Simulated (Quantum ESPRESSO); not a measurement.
## Electric field gradients in Cs2KTlF6

```xyz
10
Lattice="0.0000 4.7835 4.7835 4.7835 0.0000 4.7835 4.7835 4.7835 0.0000" Properties=species:S:1:pos:R:3 pbc="T T T"
K      4.7835     4.7835     4.7835
Cs     2.3918     2.3918     2.3918
Cs     7.1753     7.1753     7.1753
Tl     0.0000     0.0000     0.0000
F      7.3637     4.7835     4.7835
F      2.2034     4.7835     4.7835
F      4.7835     7.3637     4.7835
F      4.7835     2.2034     4.7835
F      4.7835     4.7835     7.3637
F      4.7835     4.7835     2.2034
```
The cell comes from the Materials Project (a computed structure). It is Cs2KTlF6 in Fm-3m; whether this form has been observed was not checked. Stability against distortions was not tested.

Principal values are ordered |Vxx| ≤ |Vyy| ≤ |Vzz|, η = (Vxx − Vyy)/Vzz, and C_Q = eQVzz/h is given by its size. Cores are frozen. Against all-electron runs on small test molecules, this scheme's |Vzz| missed by −6 to +4 % (−29 % in KF) on F. The structure is static (0 K, no zero-point motion).

Quadrupole moments taken as inputs (sizes, barn, from the tables of PySCF and pymatgen): ³⁹K 0.0585, ¹³³Cs 0.00343.

Problem. What do the calculations give at each independent site (field gradients by the PAW reconstruction of the field gradient on a scalar-relativistic PBE ground state (a modified build of Quantum ESPRESSO, JTH datasets), 22.5 Ha, k-mesh 4×4×4 through Γ)?

Solution. 
```csv
site,site symmetry,Vzz (a.u.),η_Q,∣C_Q∣ (MHz)
K (atom 1),m-3m,0,–,0 (³⁹K)
"Cs (atoms 2, 3)",-43m,0,–,0 (¹³³Cs)
Tl (atom 4),m-3m,0,–,–
"F (atoms 5, 6, 7, 8, 9, 10)",4mm,0.994,0.00,–
```
